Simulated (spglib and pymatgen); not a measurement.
This cell was written in a non-standard basis with a shifted origin.

```xyz
40
Lattice="-0.4397 23.5846 -2.1573 18.0352 7.9148 1.6623 -10.6670 -13.3822 -3.3052" Properties=species:S:1:pos:R:3 pbc="T T T"
Ba    13.7500    17.3624     0.1950
Ba    -1.4104     5.2665    -1.7306
Ba     6.5237     2.3600     0.2590
Ba     4.4669    11.8479    -1.3888
Ba     8.9587    21.7635    -2.1614
Ba    13.5301    29.1547    -0.8837
Ba     0.2066    19.3632    -2.2400
Ba     9.1786     9.9712    -1.0828
Sn    -4.5025     6.4487    -3.7330
Sn    12.7311     8.8791    -0.1867
Sn     3.7353    18.0929    -1.2902
Sn     5.0291    15.4589    -1.3656
Sn     4.6650     5.7254    -0.1734
Sn    10.6684    18.3594    -1.8363
Sn     1.8475     6.4479    -0.5701
Sn     3.2658     1.1786    -0.9014
Sn    -2.5466    -5.4159    -1.3998
Sn    -0.7833     8.8644    -1.8639
Sn     0.9382    13.1182    -2.3386
Sn     2.0147     9.3352    -1.0958
Sn    -1.4911    11.3802    -3.2010
Sn     5.4568    22.3466    -1.7649
Sn    -2.9050    15.2313    -3.6307
Sn    -4.7781    -4.8116    -3.2090
Sn    -0.7757    -0.9441    -1.5677
Sn    10.4173     6.6622     0.3775
Sn     0.4483     1.9011    -1.2982
Sn    -3.0072    -0.3398    -3.3769
Sn     1.3732     7.3842    -3.4353
Sn     2.6588    21.8759    -2.5331
Sn    -3.0885     2.5976    -3.3033
Sn    -0.3556    15.7522    -2.2632
Yb     4.5623     7.8637    -2.6979
Yb     4.8692    -3.9462    -1.8291
Yb     7.6122     6.1052    -1.2853
Yb    12.2458    23.9864    -0.8601
Yb     7.4794    17.8800    -2.5737
Yb    10.5957     3.3647     0.1820
Yb    12.5527    12.1766     0.0088
Yb    10.4629    15.1394    -1.1064
```

**Question.** Find the space group, the conventional cell and the occupied Wyckoff positions.

**Answer.** Orthorhombic, point group mmm, Pearson symbol oS80; the primitive cell holds 40 atoms. Sites, in one of the equivalent choices of origin:

Space group Cmce (No. 64); a = 16.0402 Å, b = 9.4994 Å, c = 17.4297 Å, α = β = γ = 90.00°

```json
[
 {"atom": "Ba", "site": "8d", "symmetry": "2..", "x": "0.2157", "y": "0.0000", "z": "0.0000"},
 {"atom": "Ba", "site": "8f", "symmetry": "m..", "x": "0.0000", "y": "0.1751", "z": "0.4139"},
 {"atom": "Yb", "site": "16g", "symmetry": "1", "x": "0.1343", "y": "0.0120", "z": "0.2275"},
 {"atom": "Sn", "site": "16g", "symmetry": "1", "x": "0.1184", "y": "0.3160", "z": "0.0930"},
 {"atom": "Sn", "site": "16g", "symmetry": "1", "x": "0.2771", "y": "0.2352", "z": "0.1644"},
 {"atom": "Sn", "site": "8f", "symmetry": "m..", "x": "0.0000", "y": "0.2817", "z": "0.2203"},
 {"atom": "Sn", "site": "8f", "symmetry": "m..", "x": "0.0000", "y": "0.0649", "z": "0.0864"}
]
```

Coordinates from mp-571479 of the Materials Project (computed, not measured). Analysis: spglib and pymatgen, 0.01 Å.
